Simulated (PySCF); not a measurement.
Gas-phase reaction: Zn + H₂O + O = Zn(OH)₂

Method: PySCF energies (xtb for GFN2) plus ideal-gas RRHO corrections (1 bar). † marks an energy on the PBE0/def2-TZVP geometry and frequencies; other levels use their own. MP2 freezes the core. 6-31G* has spherical d functions here. Open shells (unrestricted): O (multiplicity 3, electronic degeneracy 9); the rest are closed-shell singlets. GFN2 has no spin-polarisation term. Spin-orbit splitting is ignored; it lowers the true energy and changes the entropy of O. B3LYP is the form with VWN-RPA correlation. Zn: all electrons, no relativistic terms. No R ln 2 is added for the mirror-image form of Zn(OH)₂. Zn(OH)₂: computed as isolated molecules; such fragments, hydroxides, amides, oligomers or adducts are transient or little studied in the gas. MP2 isn't extrapolated to the basis-set limit; its ΔH°(298 K) is -519.3 kJ in def2-SVP and -565.8 kJ in def2-TZVPP. The harmonic model lacks anharmonicity and excited electronic states, which grow with temperature; levels with a mode under 35 cm⁻¹ are left out. Warning, point group unlike the PBE0 one: Zn(OH)₂ (GFN2-xTB).

```tsv
level	ΔE electronic, kJ	ΔH°(298 K), kJ	ΔS°(298 K), J/K	ΔG°(1600 K), kJ
B3LYP/6-31G*	-601	-597	-226	-239
GFN2-xTB	-835	-833	-217	-494
HF/6-31G*	-322	-319	-223	33
HF/def2-TZVP†	-276	-272	-226	84
M06-2X/def2-TZVP†	-528	-523	-226	-168
MP2/def2-TZVPP†	-570	-566	-226	-210
PBE0/def2-QZVP†	-530	-526	-226	-170
PBE0/def2-TZVP	-517	-512	-226	-157
ωB97M-V/def2-TZVP†	-529	-524	-226	-169
ωB97X-V/def2-TZVP†	-545	-541	-226	-185
```
ΔH° is lowest at GFN2-xTB and highest at HF/def2-TZVP†. No reference value is set beside these.
